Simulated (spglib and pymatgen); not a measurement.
```cif
data_Cl4Cu4P16Se12
_chemical_formula_sum 'Cu4 P16 Se12 Cl4'
_space_group_name_H-M_alt 'P21/c'
_space_group_IT_number 14
_space_group_name_Hall '-P 2ybc'
_cell_length_a 12.52176
_cell_length_b 11.62908
_cell_length_c 6.55558
_cell_angle_alpha 90.000
_cell_angle_beta 101.046
_cell_angle_gamma 90.000
loop_
_atom_site_label
_atom_site_type_symbol
_atom_site_symmetry_multiplicity
_atom_site_Wyckoff_symbol
_atom_site_fract_x
_atom_site_fract_y
_atom_site_fract_z
_atom_site_occupancy
Cu1 Cu 4 e 0.01630 0.64290 0.23920 1
P1 P 4 e 0.59360 0.46730 0.22880 1
P2 P 4 e 0.14280 0.06880 0.20230 1
P3 P 4 e 0.21990 0.35800 0.44760 1
P4 P 4 e 0.84180 0.04210 0.06860 1
Se1 Se 4 e 0.30540 0.84610 0.03950 1
Se2 Se 4 e 0.28080 0.01850 0.46230 1
Se3 Se 4 e 0.40070 0.12870 0.07040 1
Cl1 Cl 4 e 0.02680 0.82730 0.39580 1
```

### Question
How many optical modes are there at Γ, of which symmetry, and which show in IR and Raman spectra?

### Answer
Point group 2/m, 36 atoms in the primitive cell, 108 modes. Γ = 27Ag + 27Bg + 27Au + 27Bu. Acoustic: Au + 2Bu. IR active: 26Au + 25Bu. Raman active: 27Ag + 27Bg. Silent: none. (Labels as in phonopy's character tables, standard setting.)

The structure is the DFT-relaxed one (GGA, GGA+U or r2SCAN) of Materials Project entry mp-1196912. Worked out with spglib and pymatgen to 0.01 Å.
